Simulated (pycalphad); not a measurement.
An equivalent pycalphad script:

```python
from pycalphad import Database, equilibrium, calculate, variables as v
import numpy as np
db = Database('COST507.tdb')
comps = ['ZN', 'CU', 'VA']
phases = ['BCC_B2', 'CUZN_GAMMA', 'FCC_A1', 'HCP_A3', 'HCP_ZN', 'LIQUID']
eq = equilibrium(db, comps, phases, {v.X('CU'): 0.0083, v.T: np.arange(850, 299, -20), v.P: 101325, v.N: 1}, output=['HM', 'SM'])
```

Computed with pycalphad from the COST 507 light-alloy database (1999), at 1 atm. The database dates from 1999; later assessments differ in places, in temperatures and in the compounds included. Amounts are mole fractions of atoms. Kinetics are ignored, which matters at the lower temperatures.

Results at three of the temperatures:

```
T = 670.00 K, P = 101325 Pa, N = 1 mol of atoms
G = -32786 J/mol, H = 10006 J/mol, S = 63.87 J/(mol K)  (SER reference)
chemical potentials (J/mol): Zn -32443, Cu -73804
phase             fraction      x(Zn)      x(Cu)
HCP_ZN              1.0000     0.9917     0.0083
```

```
T = 650.00 K, P = 101325 Pa, N = 1 mol of atoms
G = -31517 J/mol, H = 9421 J/mol, S = 62.98 J/(mol K)  (SER reference)
chemical potentials (J/mol): Zn -31181, Cu -71726
phase             fraction      x(Zn)      x(Cu)
HCP_ZN              1.0000     0.9917     0.0083
```

```
T = 570.00 K, P = 101325 Pa, N = 1 mol of atoms
G = -26627 J/mol, H = 7133 J/mol, S = 59.23 J/(mol K)  (SER reference)
chemical potentials (J/mol): Zn -26317, Cu -63587
phase             fraction      x(Zn)      x(Cu)
HCP_ZN              1.0000     0.9917     0.0083
```

Changes of the phase set, refined by bisection:

```
T (K)       phases above       phases below
-----  -----------------  -----------------
693.7             liquid  hcp (Zn) + liquid
693.6  hcp (Zn) + liquid           hcp (Zn)
516.1           hcp (Zn)     hcp + hcp (Zn)
```

HCP_ZN is hcp (Zn). In Cu-Zn the hcp model also describes the ε phase near CuZn₄.
